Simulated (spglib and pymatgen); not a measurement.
## TbNiAs: a form to analyse

```
TbNiAs
1.0
    4.01508     0.00000     0.00000
   -2.00754     3.47716     0.00000
    0.00000     0.00000     3.93151
Tb Ni As
1 1 1
Direct
  0.00000   0.00000   0.50000
  0.33333   0.66667   0.00000
  0.66667   0.33333   0.00000
```

Question: Compute the reciprocal basis b1, b2, b3 (a_i·b_j = 2π δ_ij).

Answer: rows in 1/Å:
```
1.5649  0.9035  0.0000
0.0000  1.8070  0.0000
0.0000  0.0000  1.5982
```

Zone volume 4.519 Å⁻³.

Question: How many irreducible k-points remain of a Γ-centred 12×12×8 mesh, with time reversal?

Answer: 95 of 1152.

Coordinates from mp-1206716 of the Materials Project (computed, not measured). Worked out with spglib and pymatgen to 0.01 Å.
